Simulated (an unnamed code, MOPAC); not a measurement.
Breaking a bond: HCl, singlet. Each curve is given relative to its own lowest point near equilibrium.

```tsv
R / Å	A	B	C	D
0.96	244.2	330.7	321.1	314.2
1.01	153.5	214.1	204.8	198.7
1.11	45.6	72.9	65.8	61.7
1.14	27.8	48.1	42.0	38.5
1.22	3.1	9.4	6.6	5.0
1.26	0.0	1.7	0.7	0.1
1.28	0.1	0.0	0.0	0.0
1.33	4.3	1.2	3.7	5.3
1.36	8.9	5.0	8.9	11.6
1.40	17.1	12.8	18.7	23.0
1.50	46.1	42.4	52.9	62.1
1.58	77.3	72.4	85.9	100.1
1.75	163.9	142.8	159.8	187.6
1.93	267.3	216.1	231.2	248.6
2.13	368.7	289.2	294.7	281.6
2.32	447.9	344.1	338.3	297.0
2.62	549.9	389.1	379.3	307.6
2.81	601.3	404.2	392.9	310.5
3.08	658.1	417.3	403.2	312.4
3.50	718.2	427.3	409.2	313.6
3.81	747.9	430.7	410.7	313.9
4.50	789.7	433.7	411.5	314.1
5.15	813.4	434.2	411.6	314.2
```

Energies in kJ/mol.

Task: Match the curves with the methods FIC NEVPT4(SD) on CASSCF(8,5)/def2-SVP, frozen core (unnamed code); PM3, restricted, heats of formation (MOPAC); UHF/def2-SVP (unnamed code); unrestricted PBE/def2-SVP run with the unnamed code.

Result: A is PM3; B is UKS-PBE; C is NEVPT4(SD); D is UHF.

The unrestricted determinant behind UKS-PBE is spin-contaminated at 2.32 to 5.15 Å (<S²> up to 1.0, against 0.00 for a pure singlet). The unrestricted determinant behind UHF is spin-contaminated at 1.75 to 5.15 Å (<S²> up to 1.0, against 0.00 for a pure singlet). The restricted form behind PM3 keeps the bonding electrons paired and can't separate into open-shell fragments.
